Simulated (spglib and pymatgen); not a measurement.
Space group P-3m1 (No. 164); a = b = 3.1032 Å, c = 13.8335 Å, α = β = 90.00°, γ = 120.00°

```json
[
 {"atom": "Ti", "site": "2d", "symmetry": "3m.", "x": "0.3333", "y": "0.6667", "z": "0.0824"},
 {"atom": "Al", "site": "2d", "symmetry": "3m.", "x": "0.6667", "y": "0.3333", "z": "0.2456"},
 {"atom": "Nb", "site": "2d", "symmetry": "3m.", "x": "0.3333", "y": "0.6667", "z": "0.4100"},
 {"atom": "C", "site": "1b", "symmetry": "-3m.", "x": "0.0000", "y": "0.0000", "z": "0.5000"},
 {"atom": "C", "site": "1a", "symmetry": "-3m.", "x": "0.0000", "y": "0.0000", "z": "0.0000"}
]
```

All C atoms are moved by 0.15 Å along [001], the rest is kept.

### Question
Give the symmetry of the changed crystal and its independent sites.

### Answer
Trigonal, point group 3m (order 6, from 12), Pearson symbol hP8. (No energy is implied.) Sites in one of the equivalent settings:

Space group P3m1 (No. 156); a = 3.1032 Å, b = 3.1032 Å, c = 13.8335 Å, α = 90.00°, β = 90.00°, γ = 120.00°

| atom | site | symmetry | x | y | z |
|---|---|---|---|---|---|
| Ti | 1c | 3m. | 0.6667 | 0.3333 | 0.9176 |
| Ti | 1b | 3m. | 0.3333 | 0.6667 | 0.0824 |
| Al | 1b | 3m. | 0.3333 | 0.6667 | 0.7544 |
| Al | 1c | 3m. | 0.6667 | 0.3333 | 0.2456 |
| Nb | 1b | 3m. | 0.3333 | 0.6667 | 0.4100 |
| Nb | 1c | 3m. | 0.6667 | 0.3333 | 0.5900 |
| C | 1a | 3m. | 0.0000 | 0.0000 | 0.5108 |
| C | 1a | 3m. | 0.0000 | 0.0000 | 0.0108 |

Coordinates from mp-1216714 of the Materials Project (computed, not measured). Worked out with spglib and pymatgen to 0.01 Å.
